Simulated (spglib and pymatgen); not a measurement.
Given:

```xyz
12
Lattice="6.2405 0.0000 0.0000 0.0000 3.6934 0.0000 0.0000 0.0000 7.0789" Properties=species:S:1:pos:R:3 pbc="T T T"
Nb     0.1181     0.9234     1.2489
Nb     6.1224     2.7701     5.8300
Nb     3.0021     2.7701     4.7884
Nb     3.2384     0.9234     2.2905
Si     4.8713     0.9234     4.3680
Si     1.3692     2.7701     2.7110
Si     4.4894     2.7701     0.8285
Si     1.7511     0.9234     6.2504
Ni     0.9649     0.9234     4.0167
Ni     5.2756     2.7701     3.0622
Ni     2.1554     2.7701     0.4773
Ni     4.0852     0.9234     6.6017
```

**Question.** What is the symmetry of this crystal? Give space group, standard cell and sites.

**Answer.** Orthorhombic, point group mmm, Pearson symbol oP12; the primitive cell holds 12 atoms. Sites, in one of the equivalent choices of origin:

Space group Pnma (No. 62); a = 6.2405 Å, b = 3.6934 Å, c = 7.0789 Å, α = β = γ = 90.00°

```csv
atom,site,symmetry,x,y,z
Nb,4c,.m.,0.0189,0.2500,0.1764
Si,4c,.m.,0.2194,0.7500,0.3830
Ni,4c,.m.,0.1546,0.2500,0.5674
```

Coordinates from mp-1102658 of the Materials Project (computed, not measured). By spglib and pymatgen, symprec 0.01 Å.
